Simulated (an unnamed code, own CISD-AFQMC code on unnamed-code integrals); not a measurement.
H2NS, SMILES `[NH+]S` (excited triplet; H–N–S–H torsion 101°) (charge 1, multiplicity 3). This triplet is an excited state, 1.30 eV above the relaxed singlet at the level composite: frozen-core CCSD(T) with HF/cc-pVQZ and the correlation energy extrapolated as X^-3 from cc-pVTZ and cc-pVQZ, plus phaseless AFQMC minus CCSD(T) in cc-pVTZ // PBE0-D3(BJ)/def2-TZVP (unnamed code).

Z-matrix (Å, degrees):
```
N
H 1 1.0285
S 1 1.5752 2 131.16
H 3 1.3717 1 96.90 2 -101.05
```
Charge +1, spin multiplicity 3.

Frozen-core correlation energies in cc-pVDZ at a geometry from PBE0-D3(BJ)/def2-TZVP, on an HF energy of -452.76673 Ha (<S^2> = 2.04). Wave-function levels are from the unnamed code, the walk from an own CISD-AFQMC code on the unnamed code integrals (time step 0.005/Ha, trial state from CCSD amplitudes, largest double 0.05).

```json
[
 {"level": "MP2", "correlation energy (mHa)": "-251.3"},
 {"level": "CCSD", "correlation energy (mHa)": "-284.7"},
 {"level": "CCSD(T)", "correlation energy (mHa)": "-293.4"},
 {"level": "CCSDT(Q)", "correlation energy (mHa)": "-295.2"}
]
```

Problem. What correlation energy does phaseless AFQMC give, and where does it lie among these levels?

Solution. -293.8 ± 0.3 mHa (one standard error). AFQMC minus each level: MP2 -42.5 mHa, CCSD -9.2 mHa, CCSD(T) -0.4 mHa, CCSDT(Q) +1.4 mHa.
